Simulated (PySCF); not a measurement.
Gas-phase reaction: In(CH3)2NH2 + N2 → InCH3 + 2 NH2 + HNC

Energies from PySCF, thermal terms from the rigid-rotor harmonic-oscillator model, ideal gas at 1 bar. † marks an energy on the PBE0/def2-TZVP geometry and frequencies. CCSD(T) freezes the core. Open shells (unrestricted): NH2 (multiplicity 2); the rest are closed-shell singlets. B3LYP is the form with VWN-RPA correlation. In: scalar-relativistic def2 core potential, no spin-orbit coupling. Methyl groups turn as free rotors in In(CH3)2NH2. In(CH3)2NH2, InCH3: computed as isolated molecules; such fragments, hydroxides, amides, oligomers or adducts are transient or little studied in the gas. CCSD(T) isn't extrapolated to the basis-set limit. The harmonic model lacks anharmonicity and excited electronic states, which grow with temperature; levels with a mode under 35 cm⁻¹ are left out. Soft modes under 120 cm⁻¹ make the harmonic entropy rough for In(CH3)2NH2.

ΔH° and ΔS° at 298 K: B3LYP/def2-TZVP† 602 kJ, 284 J/K; BLYP/def2-TZVP† 592 kJ, 284 J/K; CCSD(T)/def2-SVP† 644 kJ, 284 J/K.

Question: With the heat capacities included, give log10 K (1 bar) at 500, 1200, 1400, 1600, 2000 K from B3LYP/def2-TZVP†, BLYP/def2-TZVP†, CCSD(T)/def2-SVP†.

Answer: 
```tsv
T (K)	B3LYP/def2-TZVP†	BLYP/def2-TZVP†	CCSD(T)/def2-SVP†
500	-48.0	-46.9	-52.4
1200	-11.4	-10.9	-13.2
1400	-7.7	-7.3	-9.3
1600	-5.0	-4.6	-6.4
2000	-1.2	-0.9	-2.3
```
